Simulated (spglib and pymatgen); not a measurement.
An unreduced description of a crystal follows.

```yaml
crystal:
  lattice:
    - [5.31385, 0.00000, 0.00000]
    - [2.65692, 4.60193, 0.00000]
    - [2.65692, 4.60193, 11.71110]
  atoms:
    - { symbol: Fe, position: [0.58846, 0.86642, 0.26960] }
    - { symbol: Fe, position: [0.08846, 0.03309, 0.60294] }
    - { symbol: Fe, position: [0.08846, 0.19976, 0.93627] }
    - { symbol: O, position: [0.40162, 0.21452, 0.84431] }
    - { symbol: O, position: [0.77530, 0.36890, 0.84431] }
    - { symbol: O, position: [0.35249, 0.27154, 0.17765] }
    - { symbol: O, position: [0.01127, 0.42096, 0.02823] }
    - { symbol: O, position: [0.40162, 0.70516, 0.69489] }
    - { symbol: O, position: [0.16565, 0.79464, 0.02823] }
    - { symbol: O, position: [0.35249, 0.69728, 0.36156] }
    - { symbol: O, position: [0.82443, 0.64522, 0.17765] }
    - { symbol: O, position: [0.77530, 0.17710, 0.69489] }
    - { symbol: O, position: [0.16565, 0.36102, 0.51098] }
    - { symbol: O, position: [0.82443, 0.85166, 0.36156] }
    - { symbol: O, position: [0.01127, 0.88908, 0.51098] }
    - { symbol: P, position: [0.58846, 0.36642, 0.76960] }
    - { symbol: P, position: [0.08846, 0.69976, 0.43627] }
    - { symbol: P, position: [0.08846, 0.53309, 0.10294] }
```

Determine the space group and list the independent atoms.

Hexagonal, point group 622, Pearson symbol hP18; the primitive cell holds 18 atoms. Sites, in one of the equivalent choices of origin:

Space group P6₄22 (No. 181); a = 5.3138 Å, b = 5.3138 Å, c = 11.7111 Å, α = 90.00°, β = 90.00°, γ = 120.00°

```json
[
 {"atom": "Fe", "site": "3d", "symmetry": "222", "x": "0.5000", "y": "0.0000", "z": "0.5000"},
 {"atom": "P", "site": "3c", "symmetry": "222", "x": "0.5000", "y": "0.0000", "z": "0.0000"},
 {"atom": "O", "site": "12k", "symmetry": "1", "x": "0.4228", "y": "0.1868", "z": "0.0747"}
]
```

Structure: Materials Project mp-19752, relaxed with DFT. By spglib and pymatgen, symprec 0.01 Å.
